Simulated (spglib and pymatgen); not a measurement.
Total pair distribution g(r) of the ideal crystal, all pairs weighted alike, broadened by a Gaussian of σ = 0.08 Å:

```
r (Å) | g(r)
      2.2 |  0.00
      2.3 |  0.05
      2.4 | ##### 0.77
      2.5 | ###################### 3.03
      2.6 | ############################## 4.23
      2.7 | ########################### 3.86
      2.8 | ################# 2.41
      2.9 | ##### 0.77
      3.0 | ##### 0.64
      3.1 | ########## 1.40
      3.2 | ########## 1.47
      3.3 | ###### 0.91
      3.4 | ### 0.44
      3.5 |  0.06
      3.6 |  0.01
      3.7 |  0.07
      3.8 | # 0.12
      3.9 |  0.05
      4.0 |  0.01
      4.1 |  0.06
      4.2 | ###### 0.79
      4.3 | #################### 2.82
      4.4 | ######################## 3.42
      4.5 | ############ 1.75
      4.6 | #### 0.55
      4.7 | ### 0.44
      4.8 | ###### 0.83
      4.9 | ####### 0.96
      5.0 | ########### 1.51
      5.1 | ########### 1.51
      5.2 | ######### 1.24
      5.3 | ######## 1.12
      5.4 | ##### 0.64
      5.5 | #### 0.58
      5.6 | ###### 0.87
      5.7 | ######## 1.18
      5.8 | ######### 1.25
      5.9 | ###### 0.80
      6.0 | #### 0.59
```

Q: To which candidate does the pair distribution belong?
(A) TmInCu4, F-43m (No. 216), a = b = c = 7.1242 Å, α = β = γ = 90.00°
(B) Tm(Al2Cu)4, I4/mmm (No. 139), a = b = 8.7087 Å, c = 5.0725 Å, α = β = γ = 90.00°
(C) TmCuSb2, P4/nmm, origin choice 1 (No. 129), a = b = 4.2629 Å, c = 9.7706 Å, α = β = γ = 90.00°
(D) TmCuPb, P6₃mc (No. 186), a = b = 4.5347 Å, c = 7.2768 Å, α = β = 90.00°, γ = 120.00°

A: B, Tm(Al2Cu)4, I4/mmm (No. 139), a = b = 8.7087 Å, c = 5.0725 Å, α = β = γ = 90.00°

Other candidates: TmInCu4, DFT-relaxed, Materials Project mp-1024957; TmCuPb, DFT-relaxed, Materials Project mp-20663; TmCuSb2, DFT-relaxed, Materials Project mp-1079294.

Coordinates from mp-865864 of the Materials Project (computed, not measured). Worked out with spglib and pymatgen to 0.01 Å.
